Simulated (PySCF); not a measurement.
Gas-phase reaction: GeO + 2 H₂O₂ = Ge(OH)₄ + O

Method: PySCF energies plus ideal-gas RRHO corrections (1 bar). † marks an energy on the PBE0/def2-TZVP geometry and frequencies; other levels use their own. 6-31G* has spherical d functions here. Open shells (unrestricted): O (multiplicity 3); the rest are closed-shell singlets. Spin-orbit splitting is ignored; it lowers the true energy and changes the entropy of O. B3LYP is the form with VWN-RPA correlation. Ge: all electrons, no relativistic terms. Ge(OH)₄: computed as isolated molecules; such fragments, hydroxides, amides, oligomers or adducts are transient or little studied in the gas.

HF/6-31G* gives ΔH°(298 K) = -713 kJ.

**Question.** What do ωB97X-V/def2-TZVP†, PBE0/def2-TZVP, B3LYP/def2-TZVP† give?

**Answer.** ωB97X-V/def2-TZVP†: -473 kJ; PBE0/def2-TZVP: -462 kJ; B3LYP/def2-TZVP†: -417 kJ. For scale, ΔH°(298 K) is -713 kJ at this level, -459 kJ at ωB97M-V/def2-TZVP†, and runs from -770 to 146 kJ over the 20 levels computed († marks an energy on the PBE0/def2-TZVP geometry).
